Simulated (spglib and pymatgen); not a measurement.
```cif
data_Gd4Te4
_chemical_formula_sum 'Gd4 Te4'
_space_group_name_H-M_alt 'Fm-3m'
_space_group_IT_number 225
_space_group_name_Hall '-F 4 2 3'
_cell_length_a 6.22586
_cell_length_b 6.22586
_cell_length_c 6.22586
_cell_angle_alpha 90.000
_cell_angle_beta 90.000
_cell_angle_gamma 90.000
loop_
_atom_site_label
_atom_site_type_symbol
_atom_site_symmetry_multiplicity
_atom_site_Wyckoff_symbol
_atom_site_fract_x
_atom_site_fract_y
_atom_site_fract_z
_atom_site_occupancy
Gd1 Gd 4 a 0.00000 0.00000 0.00000 1
Te1 Te 4 b 0.50000 0.50000 0.50000 1
```

Decompose the zone-centre vibrations into irreducible representations and say which are IR or Raman active.

Point group m-3m, 2 atoms in the primitive cell, 6 modes. Γ = 2T1u. Acoustic: T1u. IR active: T1u. Raman active: none. Silent: none. (Labels as in phonopy's character tables, standard setting.)

Structure: Materials Project mp-574283, relaxed with DFT. Worked out with spglib and pymatgen to 0.01 Å.
